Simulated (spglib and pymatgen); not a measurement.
Space group C2/m (No. 12); a = 10.0954 Å, b = 10.8415 Å, c = 7.3298 Å, α = 90.00°, β = 127.09°, γ = 90.00°

```csv
atom,site,symmetry,x,y,z
Y,4g,2,0.0000,0.3013,0.0000
Ag,4i,m,0.3169,0.0000,0.4826
W,4i,m,0.2885,0.5000,0.0312
W,4h,2,0.5000,0.3355,0.5000
O,8j,1,0.2726,0.3746,0.2433
O,8j,1,0.0480,0.2668,0.3519
O,8j,1,0.1713,0.1301,0.0867
O,4i,m,0.0218,0.0000,0.3417
O,4i,m,0.4440,0.0000,0.1359
```

Task: Do the factor-group analysis of the Γ-point phonons.

Result: Point group 2/m, 24 atoms in the primitive cell, 72 modes. Γ = 19Ag + 17Bg + 15Au + 21Bu. Acoustic: Au + 2Bu. IR active: 14Au + 19Bu. Raman active: 19Ag + 17Bg. Silent: none. (Labels as in phonopy's character tables, standard setting.)

Structure: Materials Project mp-1207659, relaxed with DFT. Worked out with spglib and pymatgen to 0.01 Å.
